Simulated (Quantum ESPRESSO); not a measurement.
# Electric field gradients in Rb$_{3}$AlF$_{6}$

```yaml
crystal:
  lattice:
    - [0.00000, 4.42231, 4.42231]
    - [4.42231, 0.00000, 4.42231]
    - [4.42231, 4.42231, 0.00000]
  atoms:
    - { symbol: Rb, position: [0.75000, 0.75000, 0.75000] }
    - { symbol: Rb, position: [0.25000, 0.25000, 0.25000] }
    - { symbol: Rb, position: [0.50000, 0.50000, 0.50000] }
    - { symbol: Al, position: [0.00000, 0.00000, 0.00000] }
    - { symbol: F, position: [0.79516, 0.20484, 0.20484] }
    - { symbol: F, position: [0.20484, 0.79516, 0.79516] }
    - { symbol: F, position: [0.20484, 0.79516, 0.20484] }
    - { symbol: F, position: [0.79516, 0.20484, 0.79516] }
    - { symbol: F, position: [0.20484, 0.20484, 0.79516] }
    - { symbol: F, position: [0.79516, 0.79516, 0.20484] }
```
The geometry is a computed Materials Project entry, not a measured one. It is Rb3AlF6 in Fm-3m; whether this form has been observed was not checked. Stability against distortions was not tested. Forces on the atoms reach 0.30 eV/Å at this level.

Principal values are ordered |Vxx| ≤ |Vyy| ≤ |Vzz|, η = (Vxx − Vyy)/Vzz, and C_Q = eQVzz/h is given by its size. Cores are frozen. Against all-electron runs on small test molecules, this scheme's |Vzz| missed by −6 to +4 % (−29 % in KF) on F.

Quadrupole moments taken as inputs (sizes, barn, from the tables of PySCF and pymatgen): ⁸⁵Rb 0.276, ²⁷Al 0.1466.

What do the calculations give at each independent site (field gradients by a PBE PAW density (pw.x of a modified build of Quantum ESPRESSO, JTH datasets) with the all-electron reconstruction of Petrilli and co-workers, 22.5 Ha, k-mesh 5×5×5 through Γ)?


```json
[
 {"site": "Rb1 (atoms 1, 2)", "site symmetry": "-43m", "Vzz (a.u.)": "0", "η_Q": "–", "∣C_Q∣ (MHz)": "0 (⁸⁵Rb)"},
 {"site": "Rb2 (atom 3)", "site symmetry": "m-3m", "Vzz (a.u.)": "0", "η_Q": "–", "∣C_Q∣ (MHz)": "0 (⁸⁵Rb)"},
 {"site": "Al (atom 4)", "site symmetry": "m-3m", "Vzz (a.u.)": "0", "η_Q": "–", "∣C_Q∣ (MHz)": "0 (²⁷Al)"},
 {"site": "F (atoms 5, 6, 7, 8, 9, 10)", "site symmetry": "4mm", "Vzz (a.u.)": "0.530", "η_Q": "0.00", "∣C_Q∣ (MHz)": "–"}
]
```
